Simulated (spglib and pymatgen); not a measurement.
SrSeO4: a form to analyse

This cell was written in a non-standard basis with a shifted origin.

```
SrSeO4
1.0
    6.87878     7.36068     0.00000
    0.00000     7.36068     0.00000
    1.64214     7.36068     6.91913
O Se Sr
16 4 4
Direct
  0.85481   0.92365   0.38737
  0.60852   0.79633   0.15349
  0.01219   0.36098   0.01169
  0.35481   0.43065   0.88737
  0.29931   0.68728   0.02015
  0.10852   0.51831   0.65349
  0.79931   0.51246   0.52015
  0.08547   0.04140   0.75799
  0.98914   0.67499   0.11619
  0.24285   0.04067   0.38231
  0.79835   0.95886   0.74953
  0.48914   0.95301   0.61619
  0.51219   0.42992   0.51169
  0.29835   0.78404   0.24953
  0.74285   0.54767   0.88231
  0.58547   0.11034   0.25799
  0.91343   0.59199   0.82862
  0.41343   0.76257   0.32862
  0.68423   0.87933   0.44106
  0.18423   0.70875   0.94106
  0.69807   0.21407   0.91332
  0.19807   0.40181   0.41332
  0.39959   0.06951   0.85636
  0.89959   0.25725   0.35636
```

Determine the space group and list the independent atoms.

Monoclinic, point group 2/m, Pearson symbol mP24; the primitive cell holds 24 atoms. Sites, in one of the equivalent choices of origin:

Space group P2₁/c (No. 14); a = 6.8788 Å, b = 7.3607 Å, c = 8.6774 Å, α = γ = 90.00°, β = 127.12°

```csv
atom,site,symmetry,x,y,z
Sr,4e,1,0.1777,0.6561,0.2785
Se,4e,1,0.3084,0.1647,0.1938
O,4e,1,0.5902,0.2155,0.3768
O,4e,1,0.3283,0.1110,0.0186
O,4e,1,0.1915,0.0035,0.2475
O,4e,1,0.1142,0.3374,0.1147
```

Coordinates from mp-4092 of the Materials Project (computed, not measured). Worked out with spglib and pymatgen to 0.01 Å.
